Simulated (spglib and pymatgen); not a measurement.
Here is the system:

```yaml
crystal:
  lattice:
    - [0.00000, 6.14605, 6.14605]
    - [6.14605, 0.00000, 6.14605]
    - [6.14605, 6.14605, 0.00000]
  atoms:
    - { symbol: Yb, position: [0.70768, 0.70768, 0.29232] }
    - { symbol: Yb, position: [0.29232, 0.29232, 0.70768] }
    - { symbol: Yb, position: [0.29232, 0.70768, 0.70768] }
    - { symbol: Yb, position: [0.70768, 0.29232, 0.29232] }
    - { symbol: Yb, position: [0.70768, 0.29232, 0.70768] }
    - { symbol: Yb, position: [0.29232, 0.70768, 0.29232] }
    - { symbol: Mn, position: [0.00000, 0.00000, 0.00000] }
    - { symbol: Mn, position: [0.00000, 0.00000, 0.50000] }
    - { symbol: Mn, position: [0.50000, 0.50000, 0.00000] }
    - { symbol: Mn, position: [0.50000, 0.00000, 0.00000] }
    - { symbol: Mn, position: [0.00000, 0.50000, 0.50000] }
    - { symbol: Mn, position: [0.00000, 0.50000, 0.00000] }
    - { symbol: Mn, position: [0.50000, 0.00000, 0.50000] }
    - { symbol: Mn, position: [0.88035, 0.88035, 0.35895] }
    - { symbol: Mn, position: [0.11965, 0.11965, 0.64105] }
    - { symbol: Mn, position: [0.11965, 0.64105, 0.11965] }
    - { symbol: Mn, position: [0.88035, 0.35895, 0.88035] }
    - { symbol: Mn, position: [0.88035, 0.88035, 0.88035] }
    - { symbol: Mn, position: [0.11965, 0.11965, 0.11965] }
    - { symbol: Mn, position: [0.64105, 0.11965, 0.11965] }
    - { symbol: Mn, position: [0.35895, 0.88035, 0.88035] }
    - { symbol: Mn, position: [0.67685, 0.67685, 0.96945] }
    - { symbol: Mn, position: [0.32315, 0.32315, 0.03055] }
    - { symbol: Mn, position: [0.32315, 0.03055, 0.32315] }
    - { symbol: Mn, position: [0.67685, 0.96945, 0.67685] }
    - { symbol: Mn, position: [0.67685, 0.67685, 0.67685] }
    - { symbol: Mn, position: [0.32315, 0.32315, 0.32315] }
    - { symbol: Mn, position: [0.03055, 0.32315, 0.32315] }
    - { symbol: Mn, position: [0.96945, 0.67685, 0.67685] }
```

Question: Reduce this cell to its standard setting and name the space group.

Answer: Cubic, point group m-3m, Pearson symbol cF116; the primitive cell holds 29 atoms. Sites, in one of the equivalent choices of origin:

Space group Fm-3m (No. 225); a = 12.292 Å, b = 12.292 Å, c = 12.292 Å, α = 90.00°, β = 90.00°, γ = 90.00°

```csv
atom,site,symmetry,x,y,z
Yb,24e,4m.m,0.0000,0.0000,0.2923
Mn,4a,m-3m,0.0000,0.0000,0.0000
Mn,24d,m.mm,0.0000,0.2500,0.2500
Mn,32f,.3m,0.1197,0.1197,0.1197
Mn,32f,.3m,0.3232,0.3232,0.3232
```

The structure is the DFT-relaxed one (GGA, GGA+U or r2SCAN) of Materials Project entry mp-1193270. Analysis: spglib and pymatgen, 0.01 Å.
